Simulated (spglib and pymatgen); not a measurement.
# Ta₃Ga₂: a form to analyse

Space group P4/mbm (No. 127); a = b = 6.859 Å, c = 3.497 Å, α = β = γ = 90.00°

| atom | site | symmetry | x | y | z |
|---|---|---|---|---|---|
| Ta | 4h | m.2m | 0.3244 | 0.1756 | 0.5000 |
| Ta | 2a | 4/m.. | 0.0000 | 0.0000 | 0.0000 |
| Ga | 4g | m.2m | 0.1256 | 0.3744 | 0.0000 |

Task: Compute the powder pattern for neutron radiation (λ = 1.5401 Å).

Result: Simulated powder pattern, neutron, λ = 1.5401 Å (kinematic, ideal powder, no thermal factors, coherent scattering alone; the 30 strongest lines at most, above 1 %, up to 2θ = 90°):

```
2θ (°)  d (Å)  I/Imax (%)    hkl
------  -----  ----------  -----
36.66   2.448          31  (201)
37.03   2.425         9.3  (220)
39.02   2.306         100  (211)
41.59   2.169          45  (310)
47.76   1.902          12  (320)
49.39   1.843          11  (311)
52.27   1.748          23  (002)
53.37   1.715         4.9  (400)
54.88   1.671         9.4  (321)
55.15   1.664         9.1  (410)
56.89   1.617         6.3  (330)
60.28   1.534         5.2  (420)
61.68   1.502          16  (411)
63.31   1.467         9.1  (331)
65.78   1.418         7.2  (222)
68.91   1.361          40  (312)
73.49   1.287          13  (322)
75.67   1.255          30  (511)
77.96   1.224         5.7  (402)
78.86   1.212          11  (440)
79.43   1.205          11  (412)
80.10   1.197          27  (521)
80.90   1.187         7.8  (332)
83.81   1.153         6.9  (422)
84.48   1.146          16  (441)
84.70   1.143         7.8  (600)
86.14   1.128         7.8  (610)
87.37   1.115         7.6  (531)
88.50   1.104         8.3  (203)
89.95   1.090          30  (213)
```

The structure is the DFT-relaxed one (GGA, GGA+U or r2SCAN) of Materials Project entry mp-16756. By spglib and pymatgen, symprec 0.01 Å.
